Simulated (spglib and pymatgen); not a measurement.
Simulated powder pattern, Fe Kα, λ = 1.93735 Å (kinematic, ideal powder, no thermal factors, no anomalous dispersion; the 14 strongest lines at most, above 1 %, up to 2θ = 90°):

```tsv
2θ (°)	I/Imax (%)
34.19	14
34.83	8.0
41.26	61
43.65	14
44.18	100
49.12	35
55.95	21
56.58	7.0
65.63	14
72.39	18
73.54	6.6
74.46	14
77.63	19
83.65	4.9
```

Problem. Pick the candidate that matches the pattern.
A. Nd2InGe2, P4/mbm (No. 127), a = b = 7.5712 Å, c = 4.3279 Å, α = β = γ = 90.00°
B. HoInRh, P-62m (No. 189), a = b = 7.4367 Å, c = 3.9158 Å, α = β = 90.00°, γ = 120.00°
C. HoInPt, P-62m (No. 189), a = b = 7.6073 Å, c = 3.8358 Å, α = β = 90.00°, γ = 120.00°
D. Ho2InGe2, P4/mbm (No. 127), a = b = 7.3694 Å, c = 4.1297 Å, α = β = γ = 90.00°

Solution. D, Ho2InGe2, P4/mbm (No. 127), a = b = 7.3694 Å, c = 4.1297 Å, α = β = γ = 90.00°

Other candidates: HoInRh, DFT-relaxed, Materials Project mp-11104; HoInPt, DFT-relaxed, Materials Project mp-21290; Nd2InGe2, DFT-relaxed, Materials Project mp-20575.

The structure is the DFT-relaxed one (GGA, GGA+U or r2SCAN) of Materials Project entry mp-12434. (spglib and pymatgen; tolerance 0.01 Å.)
